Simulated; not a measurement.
**RbZnBrCl2 (perovskite-derived) (P4/mmm): excitons and absorption by GW and BSE**

How strongly are electron and hole bound in RbZnBrCl2 (perovskite-derived) (P4/mmm), and what does that do to ε₂?

Main program and level: unnamed code; G0W0 and the Bethe-Salpeter equation on PBE, plane waves, PAW.

## 1. Starting point

It takes space group P4/mmm (No. 123, tetragonal). The conventional cell has a = 5.018 Å, b = 5.018 Å, c = 5.317 Å, α = 90.00°, β = 90.00°, γ = 90.00°. Nearest to Rb lie 4 Br at 3.55 Å and 8 Cl at 3.66 Å. Zn has 4 Cl at 2.51 Å and 2 Br at 2.66 Å nearest. Nearest to Cl lie 2 Zn at 2.51 Å and 4 Rb at 3.66 Å. Br has 2 Zn at 2.66 Å and 4 Rb at 3.55 Å nearest. It derives from RbZnCl3. Farther neighbours and most contacts between anions are not listed.

The structure was relaxed with PBE. The runs that relaxed it are not among those shown. The default PAW set here is soft_2. Its files were made with PBE.

## 2. G0W0 for the gap opening

G0W0 replaces the xc potential by the self-energy, built once from these orbitals. Only a window of levels is corrected, while the sums run over the empty bands that the input names.

This step: G0W0 on PBE, plane waves, PAW.

Contents of input.yaml:

```yaml
crystal:
  lattice:
    - [5.0184057203, 0.0, 0.0]
    - [0.0, 5.0184057203, 0.0]
    - [0.0, 0.0, 5.316797965]
  atoms:
    - { symbol: Rb, position: [0.0, 0.0, 0.0] }
    - { symbol: Zn, position: [0.5, 0.5, 0.5] }
    - { symbol: Cl, position: [0.5, 0.0, 0.5] }
    - { symbol: Cl, position: [0.0, 0.5, 0.5] }
    - { symbol: Br, position: [0.5, 0.5, 0.0] }
kpoints:
  mp_grid: { grid: [4, 4, 4] }
hamiltonian:
  xc: pbe
scf:
  occupations: { method: fixed }
gw:
  n_empty_bands: 399
  ecut_chi: 120.0
  qp_bands: [v2, c2]
  qp_kpoints: band_edges
  screening: { model: contour_deformation }
```

On the command line:

```console
$ dft run input.yaml --threads 4 --pin off --max-ram 17510MiB --backend cpu --events-out ev --progress --plain --runs-dir out
```

Numbers of over 12 decimals in the logs are rounded to 6 here.

Log:

```text
Engine: dft, aarch64-unknown-linux-gnu
Pseudopotentials: kind: paw
Pseudopotential: Rb, paw, valence charge 9, recommended cutoff 420 eV (normal), Rb.paw
Pseudopotential: Zn, paw, valence charge 12, recommended cutoff 420 eV (normal), Zn.paw
Pseudopotential: Cl, paw, valence charge 7, recommended cutoff 420 eV (normal), Cl.paw
Pseudopotential: Br, paw, valence charge 7, recommended cutoff 420 eV (normal), Br.paw
Functional definition: PBE
  parameter kappa = 0.804
  parameter beta = 0.066725
  exchange = pbe_x(kappa = kappa, mu = beta*pi^2/3)
  correlation = pbe_c(beta = beta)
Crystal: 5 atoms, lattice volume = 133.900 Å³
Basis set: ecut = 420 eV, 2629 PW (Γ)
Bands: 26, of which v1, the nominal top of the filled ones, is band 21 counted from 1 (20 counted from 0)
Symmetry: 16 space group operations
Space group: P4/mmm (ITA 123), of the structure as read, at distance tolerance 5.1e-5 Å
k-points: 18 of 64
Non-local potential: Rb, projectors of the file, l = 0: 3, l = 1: 2, l = 2: 2
Non-local potential: Zn, projectors of the file, l = 0: 2, l = 1: 2, l = 2: 3, l = 3: 1
Non-local potential: Cl, projectors of the file, l = 0: 2, l = 1: 2, l = 2: 2
Non-local potential: Br, projectors of the file, l = 0: 2, l = 1: 2, l = 2: 2
PAW form: soft (Blöchl's): semilocal exchange-correlation on the pseudo side does not see the compensation charge
PAW one-centre angular grid: Rb, 110 points (default); XC on 64 Gauss nodes
PAW one-centre angular grid: Zn, 590 points (default); XC on 64 Gauss nodes
PAW one-centre angular grid: Cl, 110 points (default); XC on 64 Gauss nodes
[...]
0    23      8.3649    -4.5578    -3.5870    -8.5176  0.8214     8.7419     8.7377  root
     1    20      2.4500   -20.0895     2.5606   -16.0912  0.7489     1.1286     1.0123  root ?
     1    21      2.4500   -20.0895     2.5606   -16.0912  0.7489     1.1286     1.0123  root ?
     1    22      5.2421   -10.9320    -3.3878   -14.8328  0.7793     5.7641     5.7550  root
     1    23      9.0299    -5.1516    -3.6354    -9.2103  0.8151     9.4590     9.4531  root
     3    20      2.4642   -20.5617     2.8559   -16.6179  0.7433     1.2745     1.3763  root ?
     3    21      2.5154   -19.7816     2.4640   -15.8878  0.7506     1.2096     1.0857  root ?
     3    22      5.2025   -11.0860    -3.3944   -15.0377  0.7777     5.7706     5.7599  root
     3    23      9.2007    -5.1101    -3.6553    -9.1830  0.8144     9.6240     9.6183  root
     4    20      2.3642   -19.8451     2.5805   -15.8130  0.7484     1.0170     0.9126  root ?
     4    21      2.7220   -20.8794     2.7982   -16.9625  0.7494     1.4864     1.6034  root ?
     4    22      5.9524   -10.4574    -3.7205   -14.7838  0.7743     6.5722     6.5583  root
     4    23      9.7054    -5.3075    -3.7243    -9.4912  0.8104    10.1722    10.1648  root
[...]
16    20      2.6288   -20.1047     2.6232   -16.0446  0.7483     1.3099     1.1919  root ?
    16    21      2.8202   -21.4586     3.2003   -17.1391  0.7404     1.5845     1.7010  root ?
    16    22      8.6089   -10.3079    -4.5026   -15.5357  0.7428     9.3545     9.3341  root
    16    23      9.4027    -6.8207    -4.1571   -11.5528  0.7853     9.9893     9.9777  root
    17    20      3.0108   -20.6488     2.5583   -16.6699  0.7515     1.7280     1.5901  root ?
    17    21      3.0108   -20.6488     2.5583   -16.6699  0.7515     1.7280     1.5901  root ?
    17    22      8.6185    -6.7361    -4.0131   -11.3025  0.7902     9.1832     9.1717  root
    17    23      8.8762    -6.3399    -3.9931   -10.8653  0.7926     9.4187     9.4083  root
[key lines of the parts left out:]
SCF converged after 7 iterations
Free energy (F): -11535.189356 eV
Fermi energy:    3.010757 eV
```

The job ended after 5.6 min (4 threads of Arm Neoverse V1, shared host; peak memory 1.7 GiB).

This step gave:

| Quantity | Value |
| --- | --- |
| bands summed | 420 |
| RPA ε∞ on this mesh (eigenvalues) | 3.859, 3.859, 4.475 |
| plane waves in the screening matrix | 405 |
| q-points in the mesh | 64 |
| G0W0 gap on the mesh | 2.654 eV |
| k of the valence top | 0, -0.5, -0.5 |
| k of the conduction bottom | 0, 0, 0 |
| starting gap on the mesh | 0.8840 eV |
| Z at the valence top | 0.7502 |
| Z at the conduction bottom | 0.7890 |
| least direct G0W0 gap on the computed points | 2.935 eV |

The gap on the mesh goes from 0.88 eV to 2.65 eV, a correction of +1.77 eV, though a band edge has moved to another state. The program marks an edge row as in doubt.

The least gap on the mesh changes by +1.770 eV and the levels at the start's least direct gap part by 1.639 eV; the latter is taken as a rigid shift (scissors) of the empty bands in the next step.

## 3. Excitons and spectrum

Optical absorption needs the electron-hole interaction, solved here in a basis of vertical transitions on the mesh. The screening is rebuilt for this mesh, statically, with 217 empty bands and 150 eV, which need not match the G0W0 run that gave the shift.

This step: Bethe-Salpeter equation with static RPA screening on PBE, plane waves, PAW.

input.yaml, the sections that differ from step 2:

```yaml
gw:
  n_empty_bands: 217
  ecut_chi: 150
  qp_bands: [v1, c1]
  qp_kpoints: []
  bse:
    transition_bands: [v9, c2]
    qp_source: scissors
    spin: both
    broadening: 0.1
    e_max: 8
    de: 0.05
    n_excitons: 12
    scissors: 1.639
# crystal, kpoints, hamiltonian, scf: as in step 2
```

Log:

```text
[...]
Crystal: 5 atoms, lattice volume = 133.900 Å³
Basis set: ecut = 420 eV, 2629 PW (Γ)
Bands: 26, of which v1, the nominal top of the filled ones, is band 21 counted from 1 (20 counted from 0)
[... 1 set-up line left out ...]
[...]
k-points: 18 of 64
[...]
SCF iter   1: F=—  HF=-11535.189451 eV  |F-HF|=—  |Δ(HF+E_count)|=         —  Δρ=5.72e-4  dr2=4.19e-4  ethr=1.77e-3  ⟨swp⟩=6.1  Hψ=2271  notcnv=0  defer=51
[...]
SCF iter   7: F=-11535.189356 eV  HF=-11535.189356 eV  |F-HF|=6.71e-9  |Δ(HF+E_count)|=   1.01e-7  Δρ=2.65e-6  dr2=1.08e-8  ethr=2.38e-10  ⟨swp⟩=10.0  Hψ=1924  notcnv=0
SCF 1 converged in 7 iterations: F = -11535.189356 eV  dr2 = 1.08e-8
[...]
NSCF: frozen V_eff on 18 k-points
G₀W₀ screening: q 1/18
[... further progress lines ...]
BSE kernel: spin channel 1/2
BSE solve: spin channel 1/2
BSE kernel: spin channel 2/2
BSE solve: spin channel 2/2
SCF converged after 7 iterations
Free energy (F): -11535.189356 eV
[...]
Internal energy: -11535.189356 eV  (E = F + TS)
E sigma→0 (E₀):  -11535.189356 eV
Fermi energy:    3.010757 eV
[...]
--- Band table (eV; the first three rows and the last of 18) ---
  k-point 0: bands = [... 17 lower, 2.2169, 2.5895, 2.5895, 2.5996, 3.8948, 8.3649, 9.3387, 9.8314, ... 1 higher]
  k-point 1: bands = [... 17 lower, 2.1984, 2.1984, 2.4500, 2.4500, 5.2421, 9.0299, 9.8568, 10.2223, ... 1 higher]
  k-point 2: bands = [... 17 lower, 2.2179, 2.2179, 2.2736, 2.2736, 6.7955, 9.8092, 10.5166, 10.5844, ... 1 higher]
  k-point 17: bands = [... 17 lower, 2.8261, 2.8698, 3.0108, 3.0108, 8.6185, 8.8762, 8.8762, 9.6789, ... 1 higher]
--- G₀W₀: static screening alone, 64 q-points, 217 empty bands' worth ---
[...]
bands read: the sum over 238 bands ends inside a degenerate multiplet in 3 slots, whose members it reads at an even weight; the widest, k=2: bands 238 to 239 (counted from 1) at 1/2 each
  no quasiparticle row is asked (gw.qp_kpoints: []): no self-energy is formed
--- BSE, the full Hamiltonian: transition bands 13..23 (1-based), QP source scissors Δ = 1.6390 eV, η = 0.1000 eV ---
  direct gap over the transition bands E_g = 2.9342 eV
  independent-particle ε₂ (isotropic): the first peak in photon energy that reaches 0.5 of the largest value on the photon grid stands at 2.9500 eV
  singlet: D = 1188 transitions (at most N_k N_v N_c = 64·9·3), matrices of 1.45 MB by symmetry, their asymmetry as assembled 3.45e-18
    solver: dense (1188 poles)
    ε₂ (isotropic): the first peak in photon energy that reaches 0.5 of the largest value on the photon grid stands at 2.5000 eV
    lowest excitons Ω (binding E_g − Ω): Ω1 = 2.4987 eV (0.4355 eV) Ω2 = 2.5056 eV (0.4286 eV) Ω3 = 2.5056 eV (0.4286 eV)
  triplet (exchange-off; dark — its exciton energies are the physical product): D = 1188 transitions (at most N_k N_v N_c = 64·9·3), matrices of 1.45 MB by symmetry, their asymmetry as assembled 3.47e-18
    solver: dense (1188 poles)
[...]
```

Elapsed: 85 s, on 4 threads; peak memory 1 GiB.

bse_excitons_triplet.tsv:

```text
# bse excitons: channel = triplet (dark — its exciton energies are the physical product), n_excitons = 12 (ranked ascending in energy_ev)
# transition_bands = [13, 23] (1-based inclusive; [v9, c2]), kernel dimension D = 1188 (at most N_k N_v N_c = 64 x 9 x 3), memory of the matrices that symmetry leaves = 1450512 bytes
# qp_source = scissors, shift_ev = 1.639000
# broadening_ev = 0.100000
# hamiltonian = full (excitation and de-excitation coupled)
# exchange_cutoff = none
# solver = dense
# direct_gap_ev = 2.934214
# matrix_asymmetry = 3.468943e-18
# rank	energy_ev	weight_ang2	binding_ev
1	2.479857	6.169782e0	0.454357
2	2.493649	2.494700e0	0.440565
3	2.493649	2.494700e0	0.440565
4	2.859315	7.761542e-1	0.074899
5	2.859315	7.761542e-1	0.074899
6	3.035822	0.000000e0	-0.101608
7	3.748961	1.399601e0	-0.814747
8	3.748961	1.399601e0	-0.814747
9	3.759892	4.787315e0	-0.825678
10	3.903806	0.000000e0	-0.969592
11	3.905161	0.000000e0	-0.970947
12	3.938404	0.000000e0	-1.004190
```

This step gave:

```
RPA ε∞ on this mesh (eigenvalues)                              : 3.852, 3.852, 4.466
lowest singlet exciton                                         : 2.499 eV
binding of the lowest state below the direct gap               : 0.4355 eV
first strong exciton (over a fiftieth of the strongest listed) : 2.499 eV
direct gap of the transition levels                            : 2.934 eV
transitions in the window                                      : 1188
lowest triplet exciton                                         : 2.480 eV
triplet binding                                                : 0.4544 eV
```

The binding is 0.88 times the screened Coulomb term of one mesh cell (0.49 eV), so it is not shown settled.

The lowest singlet stands at 2.499 eV, 0.435 eV under the least direct gap on its mesh.

Singlet. Exciton lines, with heights relative to the strongest:

| position (eV) | lines merged | label | weight, relative |
| --- | --- | --- | --- |
| 2.499 | 1 | binding 0.435 eV | 100 |
| 2.506 | 2 | binding 0.429 eV | 85 |
| 2.875 | 2 | binding 0.060 eV | 26 |
| 3.052 | 1 | 0.117 eV above the gap | 0.0 |
| 3.796 | 2 | 0.861 eV above the gap | 42 |
| 3.834 | 1 | 0.899 eV above the gap | 63 |
| 3.904 | 1 | 0.970 eV above the gap | 0.0 |
| 3.908 | 1 | 0.973 eV above the gap | 0.0 |
| 3.947 | 1 | 1.013 eV above the gap | 0.0 |

Labels count from the least direct gap. A state built on deeper or higher bands can be bound though it lies near or above that gap.

The ε₂ has structure finer than the step of the table below, so its rows give means over 0.25 eV, whole bins alone (the curve runs from 0 to 8 eV). Peaks (eV: height): BSE xx=yy 2.500: 2.94, 5.250: 2.68, 6.000: 4.97, 7.700: 2.63; BSE zz 2.500: 6.74, 3.850: 4.32, 5.900: 6.50, 6.900: 3.74; no interaction, no local fields xx=yy 2.950: 2.27, 6.600: 3.05, 7.000: 4.38, 7.750: 2.40; no interaction, no local fields zz 2.950: 5.11, 5.350: 4.57, 6.700: 4.32, 7.900: 4.99.

Lorentzian half-width 0.1 eV; transition window only. Limits: finite bands, cutoff and mesh; d shell near the gap, gap tends to lie low; no spin-orbit coupling; exciton not shown settled in the k mesh. ε₂ against photon energy; means over each step:

| photon energy (eV) | BSE xx=yy | BSE zz | no interaction, no local fields xx=yy | no interaction, no local fields zz |
| --- | --- | --- | --- | --- |
| 0.25 | 0.00395 | 0.00676 | 0.00218 | 0.00365 |
| 0.50 | 0.00823 | 0.0142 | 0.00448 | 0.00753 |
| 0.75 | 0.0133 | 0.0230 | 0.00702 | 0.0119 |
| 1.00 | 0.0197 | 0.0348 | 0.0100 | 0.0172 |
| 1.25 | 0.0288 | 0.0520 | 0.0138 | 0.0240 |
| 1.50 | 0.0434 | 0.0811 | 0.0188 | 0.0336 |
| 1.75 | 0.0715 | 0.140 | 0.0263 | 0.0483 |
| 2.00 | 0.145 | 0.303 | 0.0390 | 0.0745 |
| 2.25 | 0.519 | 1.20 | 0.0651 | 0.131 |
| 2.50 | 2.10 | 4.74 | 0.142 | 0.311 |
| 2.75 | 0.970 | 1.21 | 0.649 | 1.59 |
| 3.00 | 0.591 | 0.376 | 1.53 | 3.33 |
| 3.25 | 0.221 | 0.301 | 0.672 | 0.609 |
| 3.50 | 0.311 | 0.550 | 0.305 | 0.241 |
| 3.75 | 1.14 | 2.68 | 0.138 | 0.199 |
| 4.00 | 1.05 | 1.77 | 0.172 | 0.306 |
| 4.25 | 1.22 | 1.43 | 0.563 | 1.29 |
| 4.50 | 1.46 | 1.66 | 0.660 | 1.47 |
| 4.75 | 1.37 | 2.16 | 1.08 | 1.53 |
| 5.00 | 1.57 | 2.48 | 1.48 | 1.61 |
| 5.25 | 2.12 | 1.40 | 1.42 | 2.72 |
| 5.50 | 1.17 | 1.29 | 1.78 | 2.51 |
| 5.75 | 2.52 | 3.86 | 1.20 | 0.745 |
| 6.00 | 4.47 | 5.60 | 0.600 | 0.819 |
| 6.25 | 2.36 | 2.20 | 0.967 | 1.66 |
| 6.50 | 2.10 | 2.10 | 2.23 | 3.20 |
| 6.75 | 1.60 | 2.35 | 2.71 | 3.58 |
| 7.00 | 1.88 | 2.90 | 3.62 | 3.02 |
| 7.25 | 2.17 | 2.04 | 1.61 | 2.44 |
| 7.50 | 2.04 | 2.27 | 1.99 | 2.50 |
| 7.75 | 2.14 | 1.83 | 2.26 | 2.42 |

Lorentzian half-width 0.1 eV; transition window only. The ε₁ by photon energy:

| photon energy (eV) | BSE xx=yy | BSE zz | no interaction, no local fields xx=yy | no interaction, no local fields zz |
| --- | --- | --- | --- | --- |
| 0.0 | 2.37 | 2.86 | 2.17 | 2.58 |
| 0.5 | 2.39 | 2.89 | 2.18 | 2.60 |
| 1.0 | 2.46 | 3.01 | 2.22 | 2.66 |
| 1.5 | 2.60 | 3.27 | 2.29 | 2.78 |
| 2.0 | 2.97 | 3.99 | 2.42 | 3.02 |
| 2.5 | 2.82 | 2.79 | 2.75 | 3.70 |
| 3.0 | 1.69 | 1.92 | 1.55 | 0.324 |
| 3.5 | 2.78 | 3.48 | 1.84 | 2.08 |
| 4.0 | 2.71 | 1.28 | 2.54 | 3.10 |
| 4.5 | 2.18 | 2.16 | 2.62 | 2.14 |
| 5.0 | 2.53 | 2.07 | 2.50 | 2.23 |
| 5.5 | 2.38 | 3.28 | 1.96 | 0.483 |
| 6.0 | 1.59 | 0.0671 | 2.20 | 2.73 |
| 6.5 | 0.358 | 1.29 | 3.68 | 3.45 |
| 7.0 | 0.545 | -0.624 | 0.984 | 1.60 |
| 7.5 | 0.242 | -1.27 | 1.58 | 0.571 |
| 8.0 | -0.381 | -0.991 | 1.08 | -0.869 |

## 4. What came out

```yaml
direct_gap_of_the_transition_levels: 2.934 eV
lowest_singlet_exciton: 2.499 eV (not shown settled in the k mesh)
binding_of_the_lowest_state_below_the_direct_gap: 0.435 eV (not shown settled in the k mesh)
first_strong_exciton_over_a_fiftieth_of_the_strongest_listed: 2.499 eV (not shown settled in the k mesh)
lowest_triplet_exciton: 2.480 eV (not shown settled in the k mesh)
bse_settings: 4×4×4 mesh, bands v9 to c2, scissors 1.639 eV, screening to 150 eV, broadening 0.1 eV
known_limits: not at the basis limit; d shell near the gap, gap tends to lie low; no spin-orbit coupling; coarse k mesh
```

In words: The lowest singlet lies at 2.499 eV, 0.435 eV below the direct gap of 2.934 eV and is bright. The lowest triplet lies 19 meV below the lowest singlet; electron-hole exchange lifts the singlet. Averaged over the axes and within the window, the tallest peak of ε₂ lies at 7.0 eV without the electron-hole interaction and at 6.0 eV with it (not always the same feature), and its height goes from 4.1 to 5.3; the share of the area under ε₂ that lies below the direct gap goes from 6 % (broadening alone) to 13 %. One cell of this mesh carries a screened Coulomb term of about 0.49 eV (Madelung constant of a cube times e² over ε∞ and the supercell's size, a rough estimate for this lattice), and the binding is 0.88 times that, so much of it may be the mesh's own, and it is not shown settled. Screening is static and electronic alone, with no phonons, and the spectrum holds only transitions inside the band window. The 4×4×4 mesh is coarse for this cell (its supercell is 20 Å along the shortest edge). The RPA ε∞ on it, from the PBE start, is 3.86 and 4.47; such meshes misread the long-range screening, most where the gap is narrow. A d shell, filled or nearly so, lies near the gap. One-shot GW converges very slowly in bands there, not always from below, and on a semilocal start the gap tends to come out low; starts rich in exact exchange can overshoot instead. The many-body steps are scalar-relativistic: spin-orbit coupling is not in them. The program marks a band-edge row as in doubt, so the gap is less sure than its digits.

[Paths, hosts, dates, memory and timing lines, banners, echoed tables and standing remarks are left out of the program output.]

[Logs are printed without paths, hosts, clocks, repeated set-up lines and the standing remarks that a program may print on its own settings, such as how far it seeks lower states.]

[Runs of the session that timed out or met a known fault of the program may be left out.]

[Cells called generated may have been cut or substituted from an entry of the Crystallography Open Database or the Materials Project.]

[Hosts, paths, dates, database ids (printed as entryN), source tags and the programs' standing remarks are cut or masked in the printed files.]
